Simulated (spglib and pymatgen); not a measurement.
Rb3Bi: a form to analyse

```
CELL_PARAMETERS angstrom
      6.48214     0.00000     0.00000
     -3.24107     5.61370     0.00000
      0.00000     0.00000    11.47858
ATOMIC_POSITIONS crystal
  Rb 0.33333 0.66667 0.91842
  Rb 0.66667 0.33333 0.08158
  Rb 0.66667 0.33333 0.41842
  Rb 0.33333 0.66667 0.58158
  Rb 0.00000 0.00000 0.25000
  Rb 0.00000 0.00000 0.75000
  Bi 0.66667 0.33333 0.75000
  Bi 0.33333 0.66667 0.25000
```

### Question
Compute the reciprocal basis b1, b2, b3 (a_i·b_j = 2π δ_ij).

### Answer
rows in 1/Å:
```
0.9693  0.5596  0.0000
0.0000  1.1193  0.0000
0.0000  0.0000  0.5474
```

Zone volume 0.5939 Å⁻³.

### Question
How many irreducible k-points remain of a Γ-centred 6×6×3 mesh, with time reversal?

### Answer
14 of 108.

Structure: Materials Project mp-569095, relaxed with DFT. (spglib and pymatgen; tolerance 0.01 Å.)
